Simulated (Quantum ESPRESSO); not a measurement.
## MnGePd: parallel and opposed starts

Aim: find out which collinear order of MnGePd costs least.

Program: Quantum ESPRESSO 7.5. Level of theory: PBE; plane waves with GBRV 1.5 PBE potentials, no spin-orbit coupling. Results are calculated unless marked as measured.

Report form: the programs' logs are mostly left out.

## 1. The starting structure

It takes space group P-62m (No. 189, hexagonal). The conventional cell has a = 6.639 Å, b = 6.639 Å, c = 3.577 Å, α = 90.00°, β = 90.00°, γ = 120.00°. Nearest to Mn lie 5 Ge at 2.69 to 2.71 Å and 6 Pd at 2.84 to 2.97 Å. Ge has 3 Pd at 2.50 Å and 6 Mn at 2.69 Å nearest. Nearest to Ge lie 6 Pd at 2.48 Å and 3 Mn at 2.71 Å. Nearest to Pd lie 4 Ge at 2.48 to 2.50 Å and 6 Mn at 2.84 to 2.97 Å and 2 Pd at 2.98 Å. Farther neighbours are not listed.

The cell comes from the Crystallography Open Database.

## 2. Run 1 (ferro +++)

The signs are those of the starting moments on the seeded atoms, the atoms that are given a moment.

Input file pw.in:

```
&CONTROL
  calculation = 'scf'
  prefix = 'pwscf'
  outdir = './tmp'
  pseudo_dir = './pseudo'
  disk_io = 'nowf'
/
&SYSTEM
  ibrav = 0
  celldm(1) = 8
  nat = 9
  ntyp = 3
  ecutwfc = 40
  ecutrho = 280
  nbnd = 88
  occupations = 'smearing'
  smearing = 'fd'
  degauss = 0.00367493
  nspin = 2
  starting_magnetization(1) = 0.2333
  starting_magnetization(2) = 0
  starting_magnetization(3) = 0
/
&ELECTRONS
  conv_thr = 1.8d-08
  electron_maxstep = 150
  mixing_beta = 0.3
/
ATOMIC_SPECIES
Mn     54.9380 mn_pbe_v1.5.uspp.F.UPF
Ge     72.6300 ge_pbe_v1.4.uspp.F.UPF
Pd    106.4200 pd_pbe_v1.4.uspp.F.UPF
CELL_PARAMETERS alat
   1.5682364676738    0.0000000000000    0.0000000000000
  -0.7841182338369    1.3581326201408    0.0000000000000
   0.0000000000000    0.0000000000000    0.8449437934733
ATOMIC_POSITIONS crystal
Mn      0.5914500000    0.0000000000    0.5000000000
Mn      0.4085500000    0.4085500000    0.5000000000
Mn      0.0000000000    0.5914500000    0.5000000000
Ge      0.3333333333    0.6666666667    0.0000000000
Ge      0.6666666667    0.3333333333    0.0000000000
Ge      0.0000000000    0.0000000000    0.5000000000
Pd      0.2589500000    0.0000000000    0.0000000000
Pd      0.7410500000    0.7410500000    0.0000000000
Pd      0.0000000000    0.2589500000    0.0000000000
K_POINTS automatic
8 8 8 0 0 0
```

Launch:

```sh
OMP_NUM_THREADS=1 mpirun -n 4 pw.x -nk 4 -in pw.in > pw.out
```

Elapsed: 3 min, on 4 MPI ranks of Intel Xeon Platinum 8488C (Sapphire Rapids), shared host; peak memory 1.2 GiB; 12 min of CPU time.

Spin moment in the atom's sphere by atom:

```
atom  spin moment in the atom's sphere (μB)
 Mn1                                   3.44
 Mn2                                   3.44
 Mn3                                   3.44
 Ge4                                  -0.13
 Ge5                                  -0.13
 Ge6                                  -0.08
 Pd7                                  -0.02
 Pd8                                  -0.02
 Pd9                                  -0.02
```

Read from the output:

* smearing term TS: 0.03675 eV
* magnetization: 9.868 μB
* absolute magnetization: 11.69 μB
* final state: ferromagnetic

## 3. Start 2: ferri ++−

Changes to pw.in since step 2:

```diff
@@ -11,6 +11,6 @@
   nat = 9
-  ntyp = 3
+  ntyp = 4
   ecutwfc = 40
   ecutrho = 280
-  nbnd = 88
+  nbnd = 85
   occupations = 'smearing'
@@ -20,4 +20,5 @@
   starting_magnetization(1) = 0.2333
-  starting_magnetization(2) = 0
+  starting_magnetization(2) = -0.2333
   starting_magnetization(3) = 0
+  starting_magnetization(4) = 0
 /
@@ -29,3 +30,4 @@
 ATOMIC_SPECIES
-Mn     54.9380 mn_pbe_v1.5.uspp.F.UPF
+Mn1    54.9380 mn_pbe_v1.5.uspp.F.UPF
+Mn2    54.9380 mn_pbe_v1.5.uspp.F.UPF
 Ge     72.6300 ge_pbe_v1.4.uspp.F.UPF
@@ -37,5 +39,5 @@
 ATOMIC_POSITIONS crystal
-Mn      0.5914500000    0.0000000000    0.5000000000
-Mn      0.4085500000    0.4085500000    0.5000000000
-Mn      0.0000000000    0.5914500000    0.5000000000
+Mn1     0.5914500000    0.0000000000    0.5000000000
+Mn1     0.4085500000    0.4085500000    0.5000000000
+Mn2     0.0000000000    0.5914500000    0.5000000000
 Ge      0.3333333333    0.6666666667    0.0000000000
```

It took 7.7 min on 4 MPI ranks; peak memory 1.8 GiB.

Spin moment in the atom's sphere by atom:

```
atom  spin moment in the atom's sphere (μB)
 Mn1                                   3.40
 Mn2                                   3.40
 Mn3                                  -3.61
 Ge4                                  -0.05
 Ge5                                  -0.05
 Ge6                                  -0.03
 Pd7                                  -0.03
 Pd8                                  -0.03
 Pd9                                   0.01
```

This step gave:

| Quantity | Value |
| --- | --- |
| smearing term TS | 0.05668 eV |
| magnetization | 2.919 μB |
| absolute magnetization | 11.56 μB |
| final state | ferrimagnetic |

## 4. Run 3 (no spin polarisation)

Changes to pw.in since step 3:

```diff
@@ -11,6 +11,6 @@
   nat = 9
-  ntyp = 4
+  ntyp = 3
   ecutwfc = 40
   ecutrho = 280
-  nbnd = 85
+  nbnd = 83
   occupations = 'smearing'
@@ -18,7 +18,2 @@
   degauss = 0.00367493
-  nspin = 2
-  starting_magnetization(1) = 0.2333
-  starting_magnetization(2) = -0.2333
-  starting_magnetization(3) = 0
-  starting_magnetization(4) = 0
 /
@@ -30,4 +25,3 @@
 ATOMIC_SPECIES
-Mn1    54.9380 mn_pbe_v1.5.uspp.F.UPF
-Mn2    54.9380 mn_pbe_v1.5.uspp.F.UPF
+Mn     54.9380 mn_pbe_v1.5.uspp.F.UPF
 Ge     72.6300 ge_pbe_v1.4.uspp.F.UPF
@@ -39,5 +33,5 @@
 ATOMIC_POSITIONS crystal
-Mn1     0.5914500000    0.0000000000    0.5000000000
-Mn1     0.4085500000    0.4085500000    0.5000000000
-Mn2     0.0000000000    0.5914500000    0.5000000000
+Mn      0.5914500000    0.0000000000    0.5000000000
+Mn      0.4085500000    0.4085500000    0.5000000000
+Mn      0.0000000000    0.5914500000    0.5000000000
 Ge      0.3333333333    0.6666666667    0.0000000000
```

Wall time 88 s (4 MPI ranks); peak memory 0.79 GiB; 5.9 min of CPU time.

This step gave:

```yaml
smearing_term_ts: 0.1637 eV
final_state: non-magnetic (no spin polarisation)
```

## 5. Energies of the orders

An order is kept where moments of 0.15 μB or more survive with the typed signs; meshes match where a doubled cell samples the same k points as the first cell.

Ferrimagnetic means that a moment over 0.15 μB on a transition or rare-earth metal, induced ones included, opposes the net moment. Orders:

```
               start    final state  typed order kept  energy over the lowest (meV a seeded atom)  largest site moment (μB)  net moment (μB a cell of the first run)  mesh matched  CPU time (s)
           ferro +++  ferromagnetic               yes                                           0                     3.444                                    9.868           yes         713.6
           ferri ++-  ferrimagnetic               yes                                         167                     3.614                                    2.919           yes          1844
no spin polarisation   non-magnetic                 -                                        1275                         0                                        0           yes         352.3
```

## 6. What came out

| Item | Value |
| --- | --- |
| lowest state found | ferromagnetic (from ferro +++) |
| largest site moment | 3.44 μB |
| next state with moments | ferrimagnetic, 167 meV a seeded atom higher |
| state without moments | 1275 meV a seeded atom higher |

Forming the moments gains more than four times the spread of the orders, as local moments do. This is the lowest of 3 collinear or spinless starts, no proof of the ground state.

[Logs and program files are shortened in this print: banners, set-up blocks, solver, clock and traceback lines can be left out without a mark of their own.]

[Logs are printed without paths, hosts, clocks, repeated set-up lines and the standing remarks that a program may print on its own settings, such as how far it seeks lower states.]

[Hosts, paths, dates, database ids (printed as entryN), source tags and the programs' standing remarks are cut or masked in the printed files.]

[Where a cell is said to come from a database of computed structures, the database is the Materials Project.]
